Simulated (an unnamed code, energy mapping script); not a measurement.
# ReAg2Cl6 monolayer: energy mapping under PBE+U (1.65 eV)

Aim: the exchange couplings of ReAg2Cl6 monolayer from the energies of a few collinear orders, and the ordering temperature that they give.

Calculated with the unnamed code; PBE with U = 1.65 eV on Re d, ortho-atomic projectors; plane waves, U on orthogonalised atomic orbitals unless named otherwise, collinear spin, no spin–orbit coupling.

## 1. Starting point

The cell holds 9 atoms: 1 Re, 6 Cl and 2 Ag. Its edges and angles: a = 6.573 Å, b = 6.573 Å, c = 17.717 Å, α = 90.0°, β = 90.0°, γ = 120.0°. It derives from ReAg2Cl6. one layer cut from the bulk crystal, unrelaxed, 15 A of vacuum. Vacuum lies along c.

The U corrects the self-interaction that lets semilocal functionals spread d and f electrons too far. Its value here is typed, not computed.

## 2. A first run with parallel moments

One run in the crystal's own cell, under PBEsol with U = 1.65 eV on Re d, ortho-atomic projectors, shows which elements keep a moment. Transition or f elements with 0.3 μB or more enter the spin model; moments induced on other atoms do not.

The input, input.yaml:

```yaml
crystal:
  lattice:
    - [6.573300123, 0.0, 0.0]
    - [-3.286650062, 5.692644893, 0.0]
    - [0.0, 0.0, 17.717371]
  atoms:
    - { symbol: Re, position: [0.0, 0.0, 0.5], spin: 2.0 }
    - { symbol: Cl, position: [0.266255333, 0.312877667, 0.576687] }
    - { symbol: Cl, position: [0.046622333, 0.733744667, 0.576687] }
    - { symbol: Cl, position: [0.687122333, 0.953377667, 0.576687] }
    - { symbol: Cl, position: [0.733744667, 0.687122333, 0.423313] }
    - { symbol: Cl, position: [0.953377667, 0.266255333, 0.423313] }
    - { symbol: Cl, position: [0.312877667, 0.046622333, 0.423313] }
    - { symbol: Ag, position: [0.333333333, 0.666666667, 0.43609] }
    - { symbol: Ag, position: [0.666666667, 0.333333333, 0.56391] }
magnetization:
  spin_polarized: true
kpoints:
  mp_grid: { grid: [5, 5, 1] }
hamiltonian:
  xc: pbesol
  hubbard:
    sites: [{ species: Re, l: d, u_eff: 1.65 }]
    projectors: ortho-atomic
scf:
  occupations: { method: fermi_dirac, width: 0.05 }
output:
  eigenvalues: true
```

Launch:

```sh
> dft run input.yaml --threads 4 --pin off --max-ram 8192MiB --backend cpu --events-out ev --progress --plain --runs-dir out
```

Numbers of over 12 decimals in the logs are rounded to 6 here.

Log:

```text
Engine: dft, aarch64-unknown-linux-gnu
Pseudopotentials: kind: paw
Pseudopotential: Re, paw, valence charge 15, recommended cutoff 420 eV (normal), Re.paw
Pseudopotential: Cl, paw, valence charge 7, recommended cutoff 420 eV (normal), Cl.paw
Pseudopotential: Ag, paw, valence charge 19, recommended cutoff 420 eV (normal), Ag.paw
Functional definition: PBEsol
  exchange = pbesol_x
  correlation = pbesol_c
Crystal: 9 atoms, lattice volume = 662.975 Å³
Basis set: ecut = 420 eV, 12887 PW (Γ)
Bands: 59, of which v1, the nominal top of the filled ones, is band 48 counted from 1 (47 counted from 0)
Symmetry: 6 space group operations
Space group: P-3 (ITA 147), of the structure as read, at distance tolerance 8.7e-5 Å
Magnetic group: BNS 147.13 (UNI 1243), of the structure as read, at distance tolerance 8.7e-5 Å
k-points: 5 of 25
Non-local potential: Re, projectors of the file, l = 0: 3, l = 1: 2, l = 2: 2, l = 3: 1
Non-local potential: Cl, projectors of the file, l = 0: 2, l = 1: 2, l = 2: 2
Non-local potential: Ag, projectors of the file, l = 0: 3, l = 1: 2, l = 2: 2, l = 3: 1
PAW form: soft (Blöchl's): semilocal exchange-correlation on the pseudo side does not see the compensation charge
PAW frozen core: Re, regenerated for the run's functional, and the local potential with it (the file was generated under x = pbe(κ = 0.804, μ = 0.219515), c = pbe(β = 0.066725))
PAW frozen core: Cl, regenerated for the run's functional, and the local potential with it (the file was generated under x = pbe(κ = 0.804, μ = 0.219515), c = pbe(β = 0.066725))
PAW frozen core: Ag, regenerated for the run's functional, and the local potential with it (the file was generated under x = pbe(κ = 0.804, μ = 0.219515), c = pbe(β = 0.066725))
PAW one-centre angular grid: Re, 590 points (default); XC on 64 Gauss nodes
PAW one-centre angular grid: Cl, 110 points (default); XC on 64 Gauss nodes
PAW one-centre angular grid: Ag, 590 points (default); XC on 64 Gauss nodes
Initial density: superposition of atomic densities (neutral atoms: chi_scale 0, normalization atom)
Starting moments: Σ|m| = 2 μB on 1 of 9 sites
Initial wavefunctions: pseudopotential atomic-orbital guess
Functional: x = pbesol(κ = 0.804, μ = 0.123457), c = pbesol(β = 0.046)
SCF iter   1: F=—  HF=-32149.666552 eV  |F-HF|=—  |Δ(HF+E_count)|=         —  Δρ=1.44e-2 (↑1.44e-2 ↓1.22e-2)  dr2=3.21e0  dr2_m=5.69e-1  M=2.998 μB ∫|m|=3.124 μB  β_m=1.00  ethr=3.10e-3  ⟨swp⟩=9.0  Hψ=2685  notcnv=0  defer=4
preconditioner: auto → Resta (q_TF=auto, 1.974 Å⁻¹)  ε∞=2.6  [insulator: Δε(μ)=0.597 eV  Ē_g=9.736 eV  σ=0.050 eV  W_gap=0.99  n_scr=82 (ndim 8)  ℏωp=12.2 eV  f_vac=0.654  D(μ)=0.04/eV (n_scr^D=0)  ε∞_Penn≈2.6  vacuum switching on, ρ_ref=6.9e-3 e/Å³]
[...]
SCF iter  11: F=-32149.511383 eV  HF=-32149.511383 eV  |F-HF|=5.41e-9  |Δ(HF+E_count)|=   4.60e-8  Δρ=1.65e-6 (↑1.38e-6 ↓1.65e-6)  dr2=3.17e-8  dr2_m=7.64e-9  M=3.000 μB ∫|m|=3.233 μB  β_m=0.76  ethr=1.05e-10  ⟨swp⟩=16.0  Hψ=2551  notcnv=0
SCF iter  12: F=-32149.511383 eV  HF=-32149.511383 eV  |F-HF|=7.42e-10  |Δ(HF+E_count)|=   2.04e-8  Δρ=3.41e-7 (↑2.94e-7 ↓3.41e-7)  dr2=1.40e-9  dr2_m=3.64e-10  M=3.000 μB ∫|m|=3.233 μB  ethr=3.34e-11  ⟨swp⟩=1.0  Hψ=1530  notcnv=0
SCF 1 converged in 12 iterations: F = -32149.511383 eV  dr2 = 1.40e-9
[...]
Starting moments: Σ|m| = 2 μB on 1 of 9 sites; this step starts from the density that it was given
[...]
spin=Collinear: Resta preconditioning applied to the charge; magnetization (m = ρ↑ − ρ↓) channel mixes plain (no charge-response kernel on spin).
[...]
SCF 2 converged in 5 iterations: F = -32149.511383 eV  dr2 = 4.40e-9
an SCF from another whole filling of 1 corrected shell (1 electron), with the run's symmetry operations kept, reached no lower state that the run goes on to. This is no proof of a minimum. Whole fillings of corrected shells: 1 of 1 tried, 0 with no close
SCF converged after 12 iterations
Magnetization: 3.0000 μB (49.0000 up, 46.0000 down)
Absolute magnetization: 3.2293 μB (∫|ρ↑−ρ↓|, with the PAW one-centre terms)
Spin contamination: 0.0145 ħ² per cell (⟨S²⟩ above its minimum at these occupations)
Per-site moments (μB) at R_I (Å): [(1.754660, 0.970861), (0.045952, 0.970861), (0.045952, 0.970861), (0.045952, 0.970861), (0.045952, 0.970861), (0.045952, 0.970861), (0.045952, 0.970861), (0.025393, 1.063176), (0.025393, 1.063176)]
Free energy (F): -32149.511383 eV
Harris-Foulkes:  -32149.511383 eV  (|F-HF|=7.42e-10)
Internal energy: -32149.511383 eV  (E = F + TS)
E sigma→0 (E₀):  -32149.511383 eV
Entropy (-TS):   -0.000000 eV (-0.000 meV/atom)
Fermi energy:    -1.875684 eV
--- Per-component energies (eV) ---
  E_band       = -1979.101200
  E_kinetic    = 2554.831051
  E_local      = -46551.883155  (includes V_loc(G=0)·N_el)
  E_nonlocal   = 399.838069
  E_hartree    = 22034.421640
  E_xc         = -1393.935672
  E_vxc        = -1487.000164  (∫ρ·V_xc dr)
  E_hubbard    = 1.282003  (on-site DFT+U / exact-exchange correction)
  E_vhub       = -1.839579  (the Hubbard potential's part of the band-sum identity)
  E_paw        = -20057.772437  (= ΣΔE_a)
  E_vpaw       = -961.887311  (= ΣTr[D̂ρ^β])
  E_aug_tail   = 0.001068  (compensation charges beyond the density's cutoff)
  E_ewald      = 10862.356719
  E_core_change = 1.349332  (= ΣΔE_core)
  E_smearing   = -0.000000  (= −TS)
  E_closure    = -0.000000  (closes the sum)
  Σ components = -32149.511383   (vs F -32149.511383, Δ=0.00e0)
--- Band table (eV; the first three rows and the last of 10) ---
  k-point 0 ↑: bands = [... 44 lower, -3.3612, -3.3612, -3.3330, -2.8340, -2.8340, 0.6098, 0.8803, 0.8803, ... 7 higher]
  k-point 1 ↑: bands = [... 44 lower, -3.3081, -3.2630, -3.0667, -2.8338, -2.7575, 0.6436, 0.7856, 0.9763, ... 7 higher]
  k-point 2 ↑: bands = [... 44 lower, -3.4461, -3.3928, -3.1165, -2.7459, -2.5987, 0.5628, 0.7040, 1.5651, ... 7 higher]
  k-point 4 ↓: bands = [... 44 lower, -3.4713, -3.1739, -1.0895, -0.7962, -0.6275, 1.2276, 1.3380, 1.9086, ... 7 higher]
Occupation matrices written to <dir>
```

The job ended after 36 s (4 threads of Arm Neoverse V1, shared host; peak memory 1.7 GiB).

Spin moment in the sphere by atom:

| atom | spin moment in the sphere (μB) |
| --- | --- |
| Re1 | 1.75 |
| Cl2 | 0.05 |
| Cl3 | 0.05 |
| Cl4 | 0.05 |
| Cl5 | 0.05 |
| Cl6 | 0.05 |
| Cl7 | 0.05 |
| Ag8 | 0.03 |
| Ag9 | 0.03 |

The run ends ferromagnetic; Re carries the moments.

## 3. One set of occupation matrices for all orders

A corrected shell can settle in several orbital fillings. One parallel run, with an occupation width a fifth wider than the orders use, therefore is to supply the occupation matrices. All orders start from them.

input.yaml, as its differences from that of step 2:

```diff
@@ -20,3 +20,3 @@
 hamiltonian:
-  xc: pbesol
+  xc: pbe
   hubbard:
@@ -25,3 +25,3 @@
 scf:
-  occupations: { method: fermi_dirac, width: 0.05 }
+  occupations: { method: fermi_dirac, width: 0.048 }
 output:
```

Log:

```text
[...]
Crystal: 9 atoms, lattice volume = 662.975 Å³
Basis set: ecut = 420 eV, 12887 PW (Γ)
Bands: 59, of which v1, the nominal top of the filled ones, is band 48 counted from 1 (47 counted from 0)
Symmetry: 6 space group operations
[...]
k-points: 5 of 25
[...]
Starting moments: Σ|m| = 2 μB on 1 of 9 sites
[...]
SCF iter   1: F=—  HF=-32529.859799 eV  |F-HF|=—  |Δ(HF+E_count)|=         —  Δρ=1.48e-2 (↑1.48e-2 ↓1.27e-2)  dr2=3.71e0  dr2_m=5.77e-1  M=2.999 μB ∫|m|=3.133 μB  β_m=1.00  ethr=3.10e-3  ⟨swp⟩=9.0  Hψ=2633  notcnv=0  defer=2
[...]
SCF iter  12: F=-32529.668973 eV  HF=-32529.668973 eV  |F-HF|=8.62e-10  |Δ(HF+E_count)|=   3.64e-8  Δρ=4.09e-7 (↑4.09e-7 ↓3.19e-7)  dr2=2.02e-9  dr2_m=1.26e-10  M=3.000 μB ∫|m|=3.261 μB  ethr=3.21e-11  ⟨swp⟩=1.0  Hψ=1620  notcnv=0
SCF 1 converged in 12 iterations: F = -32529.668973 eV  dr2 = 2.02e-9
[...]
SCF converged after 12 iterations
Magnetization: 3.0000 μB (49.0000 up, 46.0000 down)
Absolute magnetization: 3.2572 μB (∫|ρ↑−ρ↓|, with the PAW one-centre terms)
[...]
Per-site moments (μB) at R_I (Å): [(1.781471, 0.970861), (0.043585, 0.970861), (0.043585, 0.970861), (0.043585, 0.970861), (0.043585, 0.970861), (0.043585, 0.970861), (0.043585, 0.970861), (0.023938, 1.063176), (0.023938, 1.063176)]
Free energy (F): -32529.668973 eV
[...]
Internal energy: -32529.668973 eV  (E = F + TS)
E sigma→0 (E₀):  -32529.668973 eV
Entropy (-TS):   -0.000000 eV (-0.000 meV/atom)
Fermi energy:    -1.798556 eV
[...]
--- Band table (eV; the first three rows and the last of 10) ---
  k-point 0 ↑: bands = [... 44 lower, -3.3192, -3.3152, -3.3152, -2.8157, -2.8157, 0.7391, 0.9408, 0.9408, ... 7 higher]
  k-point 1 ↑: bands = [... 44 lower, -3.2726, -3.2228, -3.0499, -2.8201, -2.7430, 0.7171, 0.8616, 1.0891, ... 7 higher]
  k-point 2 ↑: bands = [... 44 lower, -3.4010, -3.3439, -3.0826, -2.7428, -2.5924, 0.6294, 0.7711, 1.6858, ... 7 higher]
  k-point 4 ↓: bands = [... 44 lower, -3.4190, -3.1288, -0.9439, -0.6633, -0.4996, 1.2931, 1.4010, 2.0181, ... 7 higher]
Occupation matrices written to <dir>
```

The job ended after 10 s (4 threads; peak memory 1.5 GiB).

Numbers from this step:

- final state: ferromagnetic
- electrons in the corrected shells: 5.307 e
- largest moment: 1.781 μB

## 4. Run 1 (parallel; cell A, 18 atoms)

The parallel order is the zero of energy for this cell and mesh.

The input, input.yaml:

```yaml
crystal:
  lattice:
    - [6.573300123, 0.0, 0.0]
    - [-6.573300124, 11.385289786, 0.0]
    - [0.0, 0.0, 17.717371]
  atoms:
    - { symbol: Re, position: [0.0, 0.0, 0.5], spin: 2.0 }
    - { symbol: Re, position: [0.0, 0.5, 0.5], spin: 2.0 }
    - { symbol: Cl, position: [0.266255333, 0.156438834, 0.576687] }
    - { symbol: Cl, position: [0.266255333, 0.656438834, 0.576687] }
    - { symbol: Cl, position: [0.046622333, 0.366872334, 0.576687] }
    - { symbol: Cl, position: [0.046622333, 0.866872333, 0.576687] }
    - { symbol: Cl, position: [0.687122333, 0.476688834, 0.576687] }
    - { symbol: Cl, position: [0.687122333, 0.976688834, 0.576687] }
    - { symbol: Cl, position: [0.733744667, 0.343561166, 0.423313] }
    - { symbol: Cl, position: [0.733744667, 0.843561166, 0.423313] }
    - { symbol: Cl, position: [0.953377667, 0.133127666, 0.423313] }
    - { symbol: Cl, position: [0.953377667, 0.633127666, 0.423313] }
    - { symbol: Cl, position: [0.312877667, 0.023311166, 0.423313] }
    - { symbol: Cl, position: [0.312877667, 0.523311166, 0.423313] }
    - { symbol: Ag, position: [0.333333333, 0.333333334, 0.43609] }
    - { symbol: Ag, position: [0.333333333, 0.833333333, 0.43609] }
    - { symbol: Ag, position: [0.666666667, 0.166666666, 0.56391] }
    - { symbol: Ag, position: [0.666666667, 0.666666667, 0.56391] }
magnetization:
  spin_polarized: true
kpoints:
  mp_grid: { grid: [5, 3, 1] }
hamiltonian:
  xc: pbe
  hubbard:
    sites:
      - { species: Re, l: d, u_eff: 1.65 }
      - { site: 0, l: d, u_eff: 1.65, starting_ns: [{ spin: up, occupation_matrix: re1_major }, { spin: down, occupation_matrix: re1_minor }] }
      - { site: 1, l: d, u_eff: 1.65, starting_ns: [{ spin: up, occupation_matrix: re1_major }, { spin: down, occupation_matrix: re1_minor }] }
    projectors: ortho-atomic
    occupation_matrices:
      re1_major:
        matrix:
          - [0.984, 0.0, 0.0, 0.0, 0.0]
          - [0.0, 0.634, 0.0, -0.227, -0.09]
          - [0.0, 0.0, 0.634, -0.09, 0.227]
          - [0.0, -0.227, -0.09, 0.809, 0.0]
          - [0.0, -0.09, 0.227, 0.0, 0.809]
      re1_minor:
        matrix:
          - [0.22, 0.0, 0.0, 0.0, 0.0]
          - [0.0, 0.334, 0.0, 0.082, 0.028]
          - [0.0, 0.0, 0.334, 0.028, -0.082]
          - [0.0, 0.082, 0.028, 0.275, 0.0]
          - [0.0, 0.028, -0.082, 0.0, 0.275]
scf:
  occupations: { method: fermi_dirac, width: 0.04 }
output:
  eigenvalues: true
  write_density: true
  write_potential: true
  elf: true
  volumetric_format: npy
```

Log:

```text
[...]
Crystal: 18 atoms, lattice volume = 1325.949 Å³
Basis set: ecut = 420 eV, 25829 PW (Γ)
Bands: 117, of which v1, the nominal top of the filled ones, is band 95 counted from 1 (94 counted from 0)
Symmetry: 4 space group operations
[...]
k-points: 8 of 15
[...]
Starting moments: Σ|m| = 4 μB on 2 of 18 sites
[...]
SCF iter   1: F=—  HF=-65060.406801 eV  |F-HF|=—  |Δ(HF+E_count)|=         —  Δρ=1.51e-2 (↑1.51e-2 ↓1.28e-2)  dr2=7.76e0  dr2_m=1.19e0  M=6.000 μB ∫|m|=6.177 μB  β_m=1.00  ethr=3.10e-3  ⟨swp⟩=6.1  Hψ=7345  notcnv=0  defer=161
[...]
SCF iter  13: F=-65059.337968 eV  HF=-65059.337968 eV  |F-HF|=1.77e-8  |Δ(HF+E_count)|=   3.84e-8  Δρ=8.22e-7 (↑7.79e-7 ↓8.22e-7)  dr2=2.61e-8  dr2_m=2.04e-9  M=6.000 μB ∫|m|=6.522 μB  ethr=9.19e-12  ⟨swp⟩=1.2  Hψ=5214  notcnv=0
SCF 1 converged in 13 iterations: F = -65059.337968 eV  dr2 = 2.61e-8
[...]
WARN: The output density's exchange-correlation potential varies sharply where the density is thin. Do not read a vacuum level from v_tot or v_xc, or from such a field of the output density. On a cell that repeats whose density bears no net charge and no dipole along the vacuum's axis use v_es (v_loc + v_h of the components); under efield.dipole_correction with no amplitude use v_es + v_field, which holds any externa [...]
SCF converged after 13 iterations
Magnetization: 6.0000 μB (98.0000 up, 92.0000 down)
Absolute magnetization: 6.5144 μB (∫|ρ↑−ρ↓|, with the PAW one-centre terms)
[...]
Per-site moments (μB) at R_I (Å): [(1.781472, 0.970861), (1.781472, 0.970861), (0.043587, 0.970861), (0.043587, 0.970861), (0.043587, 0.970861), (0.043587, 0.970861), (0.043586, 0.970861), (0.043586, 0.970861), (0.043587, 0.970861), (0.043587, 0.970861), (0.043587, 0.970861), (0.043587, 0.970861), (0.043586, 0.970861), (0.043586, 0.970861), (0.023938, 1.063176), (0.023938, 1.063176), (0.023938, 1.063176), (0.023938, 1.063176)]
Free energy (F): -65059.337968 eV
[...]
Internal energy: -65059.337968 eV  (E = F + TS)
E sigma→0 (E₀):  -65059.337968 eV
Fermi energy:    -1.802800 eV
[...]
--- Specified on-site occupations, and those of the state reported ---
  electrons in the specified blocks: 10.6160 specified, 10.6134 found
  site 0 (l=d) ↑: largest change of an orbital's occupation 0.0008; electrons 3.8700 specified, 3.8685 found; spectral distance 0.0010
[...]
site 0 (l=d) ↓: largest change of an orbital's occupation 0.0006; electrons 1.4380 specified, 1.4382 found; spectral distance 0.0005
[...]
--- Band table (eV; the first three rows and the last of 16) ---
  k-point 0 ↑: bands = [... 91 lower, -3.3152, -3.3152, -3.0701, -2.8157, -2.8157, -2.7320, -2.5668, 0.6320, ... 18 higher]
  k-point 1 ↑: bands = [... 91 lower, -3.2211, -3.0924, -3.0584, -2.8286, -2.7653, -2.7617, -2.6350, 0.6349, ... 18 higher]
  k-point 2 ↑: bands = [... 91 lower, -3.2228, -3.0499, -2.9538, -2.8201, -2.8070, -2.7431, -2.6109, 0.6286, ... 18 higher]
  k-point 7 ↓: bands = [... 91 lower, -3.1158, -0.8786, -0.8728, -0.7287, -0.6717, -0.5334, -0.4996, 1.1990, ... 18 higher]
Occupation matrices written to <dir>
```

Elapsed: 77 s, on 4 threads; peak memory 5.2 GiB; 5 min of CPU time.

Spin moment in the sphere by atom:

| atom | spin moment in the sphere (μB) |
| --- | --- |
| Re1 | 1.78 |
| Re2 | 1.78 |
| Cl3 | 0.04 |
| Cl4 | 0.04 |
| Cl5 | 0.04 |
| Cl6 | 0.04 |
| Cl7 | 0.04 |
| Cl8 | 0.04 |
| Cl9 | 0.04 |
| Cl10 | 0.04 |
| Cl11 | 0.04 |
| Cl12 | 0.04 |
| Cl13 | 0.04 |
| Cl14 | 0.04 |
| Ag15 | 0.02 |
| Ag16 | 0.02 |
| Ag17 | 0.02 |
| Ag18 | 0.02 |

The run ends ferromagnetic.

Spin density in the cb plane at fractional x = 0.313, with atoms of Cl and Ag within 0.2 Å of it.

Values in units of 1e-2 e/Å³, 13 rows by 16 columns, each cell a mean:
```
 0.0  0.0  0.0  0.0  0.0  0.2  1.4  0.7  0.0  0.1  0.1  0.0  0.0  0.0  0.0  0.0
 0.0  0.0  0.0  0.0  0.0  0.0  0.3  0.4  0.2  0.1  0.0  0.0  0.0  0.0  0.0  0.0
 0.0  0.0  0.0  0.0  0.0  0.0  0.3  0.5  0.3  0.1  0.0  0.0  0.0  0.0  0.0  0.0
 0.0  0.0  0.0  0.0  0.0  0.0  0.1  0.2  1.1  0.7  0.0  0.0  0.0  0.0  0.0  0.0
 0.0  0.0  0.0  0.0  0.0  0.0  0.1  0.0  0.1  2.0  0.5  0.0  0.0  0.0  0.0  0.0
 0.0  0.0  0.0  0.0  0.0  0.3  1.7 -0.4  0.1  0.2  0.1  0.0  0.0  0.0  0.0  0.0
 0.0  0.0  0.0  0.0  0.0  0.3  2.3  0.4  0.0  0.0  0.0  0.0  0.0  0.0  0.0  0.0
 0.0  0.0  0.0  0.0  0.0  0.1  0.5  0.3  0.1  0.2  0.0  0.0  0.0  0.0  0.0  0.0
 0.0  0.0  0.0  0.0  0.0  0.0  0.4  0.5  0.2  0.1  0.0  0.0  0.0  0.0  0.0  0.0
 0.0  0.0  0.0  0.0  0.0  0.0  0.2  0.3  0.5  0.4  0.0  0.0  0.0  0.0  0.0  0.0
 0.0  0.0  0.0  0.0  0.0  0.0  0.1  0.0  1.0  1.3  0.3  0.0  0.0  0.0  0.0  0.0
 0.0  0.0  0.0  0.0  0.0  0.1  0.5 -0.1 -0.1  1.2  0.4  0.0  0.0  0.0  0.0  0.0
 0.0  0.0  0.0  0.0  0.0  0.4  2.4 -0.3  0.2  0.0  0.1  0.0  0.0  0.0  0.0  0.0
```
Columns run along c (17.7 Å), rows up along b (13.1 Å). Atoms in or near the plane, at fractional coordinates: Cl at (0.42, 0.02), Cl at (0.42, 0.52), Ag at (0.44, 0.33), Ag at (0.44, 0.83).

ELF in the cb plane at fractional x = 0.313, with atoms of Cl and Ag within 0.2 Å of it. It is the smooth field of the valence electrons, not physical close to the nuclei.

Ten even steps from '0' (0.00) to '9' (0.88), each cell a mean:
```
00000000000000258999851001110000000000000000
00000000000000012343210012210000000000000000
00000000000000001234320001100000000000000000
00000000000000012478641000000000000000000000
00000000000000012467641000000000000000000000
00000000000000001234310257642100000000000000
00000000000000000011102799986310000000000000
00000000000000000000005997898520000000000000
00000000000000001222103898998520000000000000
00000000000000257888621478875200000000000000
00000000000001479988962112211000000000000000
00000000000001479956972000000000000000000000
00000000000000258999851001110000000000000000
00000000000000012343210012210000000000000000
00000000000000001234320001100000000000000000
00000000000000012478641000000000000000000000
00000000000000012467641000000000000000000000
00000000000000001234310257642100000000000000
00000000000000000011102799986310000000000000
00000000000000000000005997898520000000000000
00000000000000001222103898998520000000000000
00000000000000257888621478875200000000000000
00000000000001479988962112211000000000000000
00000000000001479956972000000000000000000000
```
Columns run along c (17.7 Å), rows up along b (13.1 Å). Atoms in or near the plane, at fractional coordinates: Cl at (0.42, 0.02), Cl at (0.42, 0.52), Ag at (0.44, 0.33), Ag at (0.44, 0.83).

[end of part 1 of 2]

[Logs and program files are shortened in this print: banners, set-up blocks, solver, clock and traceback lines can be left out without a mark of their own.]

[Logs are printed without paths, hosts, clocks, repeated set-up lines and the standing remarks that a program may print on its own settings, such as how far it seeks lower states.]

[Hosts, paths, dates, database ids (printed as entryN), source tags and the programs' standing remarks are cut or masked in the printed files.]

[Where a cell is said to come from a database of computed structures, the database is the Materials Project.]
